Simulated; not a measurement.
# Several settings converged on PtSe2 (P3m1, 3 atoms in the cell)

```yaml
crystal:
  lattice:
    - [1.85940, -3.22058, 0.00000]
    - [1.85940, 3.22058, 0.00000]
    - [0.00000, 0.00000, 5.06476]
  atoms:
    - { symbol: Pt, position: [0.00000, 0.00000, 0.00987] }
    - { symbol: Se, position: [0.33333, 0.66667, 0.25500] }
    - { symbol: Se, position: [0.66667, 0.33333, 0.74500] }
```

Base method: PBE (plane waves, PAW).

Base settings: basis.ecutwfc = 420 eV; kpoints.mp_grid.grid = 8 8 5; hamiltonian.xc = pbe; hamiltonian.pseudopotentials = {kind: paw} (the program's default PAW files); scf.occupations.method = fermi_dirac; scf.occupations.width = 0.01 eV.

The count of work is k-points × plane waves × bands × iterations; it is no time. 

**The width of Gaussian smearing**

In this ladder: kpoints.mp_grid.grid = 13 13 8; scf.occupations.method = gaussian.

Narrow widths need finer meshes than wide ones, so the last steps can hold mesh noise.

```tsv
scf.occupations.width	free energy less the last step's (meV/atom)	energy extrapolated to zero width less the last step's (meV/atom)
1 eV	-71.79	16.68
0.5 eV	-14.44	1.21
0.3 eV	-4.85	-0.04
0.2 eV	-2.16	-0.22
0.1 eV	-0.50	-0.06
0.05 eV	0.00	0.00
```

Widest scf.occupations.width that holds the free energy within 1 meV/atom of the last step, with all finer ones: 0.1 eV; the step before is off by 2.2 meV/atom.

Widest scf.occupations.width that holds the energy extrapolated to zero width within 0.5 meV/atom of the last step, with all finer ones: 0.3 eV; the step before is off by 1.2 meV/atom.

The extrapolation to zero width removes most of the smearing's effect on the energy.

**The mesh under tetrahedron occupations**

In this ladder: scf.occupations.method = tetrahedron; scf.occupations.width = default.

| kpoints.mp_grid.grid | free energy less the last step's (meV/atom) | pressure (GPa) | largest difference of a force vector from the last step's (eV/Å) | count of work / last |
|---|---|---|---|---|
| 4 4 3 | -15.03 | 5.83 | 0.161 | 0.013 |
| 5 5 4 | -1.23 | 6.12 | 0.120 | 0.024 |
| 7 7 4 | -0.08 | 6.20 | 0.016 | 0.034 |
| 8 8 5 | -0.21 | 6.16 | 0.015 | 0.049 |
| 10 10 7 | -0.24 | 6.16 | 0.013 | 0.097 |
| 12 12 8 | -0.03 | 6.16 | 0.006 | 0.16 |
| 15 15 10 | -0.07 | 6.16 | 0.004 | 0.29 |
| 19 19 12 | -0.01 | 6.16 | 0.003 | 0.52 |
| 24 24 15 | 0.00 | 6.16 | 0.000 | 1.0 |

Coarsest kpoints.mp_grid.grid that holds the free energy within 5 meV/atom of the last step, with all finer ones: 5 5 4, at 0.024 of the last step's count of work; the step before is off by 15 meV/atom.

Coarsest kpoints.mp_grid.grid that holds the pressure within 0.1 GPa of the last step, with all finer ones: 5 5 4, at 0.024 of the last step's count of work; the step before is off by 0.33 GPa.

On the base run: the starting cell has typed, rounded lattice constants, without a prior relaxation at this level. Its lattice was rescaled by up to half a per cent. One atom was moved a little off its site on purpose. Spin polarisation is off. In the base run, with a pressure of about 6 GPa the cell is away from its equilibrium volume at this level. The program's pressure includes its estimate of the finite-basis (Pulay) stress.

Keys are those of the program.
